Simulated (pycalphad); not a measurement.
CALPHAD calculation (pycalphad, COST 507 light-alloy database (1999)), 1 atm. These are 1990s assessments: newer ones move some temperatures and phases. Kinetics are ignored, which matters at the lower temperatures.

## Al-36.52Cr (at.%): equilibrium cooling sequence

```json
[
 {"T (°C)": "1321.9", "phases above": "liquid", "phases below": "AL8CR5_H + liquid"},
 {"T (°C)": "1170.0", "phases above": "AL8CR5_H + liquid", "phases below": "AL8CR5_H + AL9CR4_H"},
 {"T (°C)": "1124.9", "phases above": "AL8CR5_H + AL9CR4_H", "phases below": "AL8CR5_L + AL9CR4_H"},
 {"T (°C)": "1059.9", "phases above": "AL8CR5_L + AL9CR4_H", "phases below": "AL8CR5_L + AL9CR4_L"}
]
```

Changes were sought between steps of 75 K, so a narrower field can be missed.

Database names, with the compositions (at.%) that they take in these runs: AL8CR5_H: Al 62 Cr 38; AL9CR4_H: Al 69 Cr 31; AL8CR5_L: Al 62 Cr 38; AL9CR4_L: Al 69 Cr 31.
